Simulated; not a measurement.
A set of related cells and their band gap.

Cell A: Ge3(BiO3)4 (I-43d), 38 atoms in the cell, k-point mesh 5×5×5 on the run's own vectors.
```
Bi4Ge3O12
1.0
   -5.35106     5.35106     5.35106
    5.35106    -5.35106     5.35106
    5.35106     5.35106    -5.35106
Ge Bi O
6 8 24
Cartesian
  0.00000   8.02659   1.33776
  1.33776   0.00000   8.02659
  0.00000   2.67553   4.01329
  4.01329   0.00000   2.67553
  8.02659   1.33776   0.00000
  2.67553   4.01329   0.00000
  1.72774   7.07880  -1.72774
 -0.94779   6.29885   4.40327
 -1.72774   1.72774   7.07880
  0.94779   0.94779   0.94779
  1.72774   3.62332   7.07880
  4.40327  -0.94779   6.29885
  3.62332   3.62332   3.62332
  6.29885   4.40327  -0.94779
  5.77957   4.02086   3.42752
 -0.75199   4.00573   3.10404
  4.92255  -1.33020   1.92354
  6.10305   4.00573  -3.10404
  0.42851   1.33020   7.27460
 -0.75199   6.69639   2.24702
  4.92255   1.33020   3.42752
  0.75199   1.34533   3.10404
  1.33020   3.42752   4.92255
  1.34533   3.10404   0.75199
  1.33020   7.27460   0.42851
  6.69639   2.24702  -0.75199
 -1.33020   1.92354   4.92255
  4.00573  -3.10404   6.10305
  4.02086   3.42752   5.77957
  4.00573   3.10404  -0.75199
  1.92354   4.92255  -1.33020
 -3.10404   6.10305   4.00573
  3.42752   5.77957   4.02086
  3.10404  -0.75199   4.00573
  3.42752   4.92255   1.33020
  3.10404   0.75199   1.34533
  7.27460   0.42851   1.33020
  2.24702  -0.75199   6.69639
```

Cell B: Si3(BiO3)4 (I-43d), 38 atoms in the cell; this is a cell whose start was taken from, or built on, an entry of a structure database, and that this text hasn't matched to a measured one, k-point mesh 5×5×5 on the run's own vectors.
```yaml
crystal:
  lattice:
    - [-5.22757, 5.22757, 5.22757]
    - [5.22757, -5.22757, 5.22757]
    - [5.22757, 5.22757, -5.22757]
  atoms:
    - { symbol: Si, position: [0.37500, 0.25000, 0.62500] }
    - { symbol: Si, position: [0.12500, 0.75000, 0.87500] }
    - { symbol: Si, position: [0.62500, 0.37500, 0.25000] }
    - { symbol: Si, position: [0.87500, 0.12500, 0.75000] }
    - { symbol: Si, position: [0.25000, 0.62500, 0.37500] }
    - { symbol: Si, position: [0.75000, 0.87500, 0.12500] }
    - { symbol: Bi, position: [0.00000, 0.32847, 0.50000] }
    - { symbol: Bi, position: [0.82847, 0.50000, 0.00000] }
    - { symbol: Bi, position: [0.17153, 0.17153, 0.17153] }
    - { symbol: Bi, position: [0.50000, 0.00000, 0.82847] }
    - { symbol: Bi, position: [0.32847, 0.50000, 0.00000] }
    - { symbol: Bi, position: [0.00000, 0.82847, 0.50000] }
    - { symbol: Bi, position: [0.50000, 0.00000, 0.32847] }
    - { symbol: Bi, position: [0.67153, 0.67153, 0.67153] }
    - { symbol: O, position: [0.19145, 0.42128, 0.34889] }
    - { symbol: O, position: [0.72983, 0.15744, 0.80855] }
    - { symbol: O, position: [0.92761, 0.07872, 0.27017] }
    - { symbol: O, position: [0.65111, 0.34256, 0.07239] }
    - { symbol: O, position: [0.57239, 0.84256, 0.15111] }
    - { symbol: O, position: [0.84889, 0.92128, 0.69145] }
    - { symbol: O, position: [0.30855, 0.65744, 0.22983] }
    - { symbol: O, position: [0.77017, 0.57872, 0.42761] }
    - { symbol: O, position: [0.34889, 0.19145, 0.42128] }
    - { symbol: O, position: [0.80855, 0.72983, 0.15744] }
    - { symbol: O, position: [0.27017, 0.92761, 0.07872] }
    - { symbol: O, position: [0.07239, 0.65111, 0.34256] }
    - { symbol: O, position: [0.15111, 0.57239, 0.84256] }
    - { symbol: O, position: [0.69145, 0.84889, 0.92128] }
    - { symbol: O, position: [0.22983, 0.30855, 0.65744] }
    - { symbol: O, position: [0.42761, 0.77017, 0.57872] }
    - { symbol: O, position: [0.42128, 0.34889, 0.19145] }
    - { symbol: O, position: [0.15744, 0.80855, 0.72983] }
    - { symbol: O, position: [0.07872, 0.27017, 0.92761] }
    - { symbol: O, position: [0.34256, 0.07239, 0.65111] }
    - { symbol: O, position: [0.84256, 0.15111, 0.57239] }
    - { symbol: O, position: [0.92128, 0.69145, 0.84889] }
    - { symbol: O, position: [0.65744, 0.22983, 0.30855] }
    - { symbol: O, position: [0.57872, 0.42761, 0.77017] }
```

All numbers come from an electronic-structure code, plane waves with PAW, the program's default PAW set, cutoff 500 eV. The structures are at rest with PBE; other levels are single points on them. Neutral cells; Fermi-Dirac smearing of at most 0.05 eV in the solids, energies taken to zero width. The lattices are those relaxed with PBE, so at other levels the solids can be strained. Larger cells are relaxed from a start prepared with the learned potential CHGNet, on a coarser mesh till forces fall under 0.03 eV/Å, which some starts already meet. The structures are the rest points that the relaxations reached, not proven lowest. Spin-orbit coupling is left out. A dispersion term ran beside these levels; it doesn't touch the electrons. Gaps are highest filled to lowest empty Kohn-Sham level on the run's k-point mesh, states of defects and surfaces included; edges off the mesh make the true gap smaller, and under 0.08 eV counts as none; a gap is called direct where the least direct separation is within 0.02 eV of it.

Q: Predict the band gap (eV) of each cell with r2SCAN.

A: 
```
system  r2SCAN
------  ------
A         4.03
B         4.45
```

With r2SCAN the value of B exceeds that of A by 0.42 eV.
